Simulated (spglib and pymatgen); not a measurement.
RbFe(SO$_{4}$)$_{2}$ structure problem

This cell was written in a non-standard basis with a shifted origin.

```yaml
crystal:
  lattice:
    - [-4.91595, 0.00000, 8.59032]
    - [-2.45798, 4.25734, 8.59032]
    - [2.45798, 4.25734, -8.59032]
  atoms:
    - { symbol: Fe, position: [0.20986, 0.92327, 0.44938] }
    - { symbol: O, position: [0.50224, 0.72071, 0.39179] }
    - { symbol: O, position: [0.58497, 0.21483, 0.49116] }
    - { symbol: O, position: [0.45233, 0.33083, 0.95200] }
    - { symbol: O, position: [0.74715, 0.12583, 0.33664] }
    - { symbol: O, position: [0.79706, 0.68604, 0.94676] }
    - { symbol: O, position: [0.23278, 0.16050, 0.56212] }
    - { symbol: O, position: [0.52760, 0.51571, 0.50697] }
    - { symbol: O, position: [0.83475, 0.63171, 0.40760] }
    - { symbol: Rb, position: [0.70986, 0.42327, 0.94938] }
    - { symbol: S, position: [0.00560, 0.46086, 0.57845] }
    - { symbol: S, position: [0.41412, 0.38568, 0.32031] }
```

**Question.** What is the symmetry of this crystal? Give space group, standard cell and sites.

**Answer.** Trigonal, point group 32, Pearson symbol hP12; the primitive cell holds 12 atoms. Sites, in one of the equivalent choices of origin:

Space group P321 (No. 150); a = b = 4.916 Å, c = 8.590 Å, α = β = 90.00°, γ = 120.00°

```tsv
atom	site	symmetry	x	y	z
Rb	1b	32.	0.0000	0.0000	0.5000
Fe	1a	32.	0.0000	0.0000	0.0000
S	2d	3..	0.3333	0.6667	0.2043
O	6g	1	0.0898	0.3500	0.1474
O	2d	3..	0.3333	0.6667	0.3751
```

The structure is the DFT-relaxed one (GGA, GGA+U or r2SCAN) of Materials Project entry mp-1209220. Analysis: spglib and pymatgen, 0.01 Å.
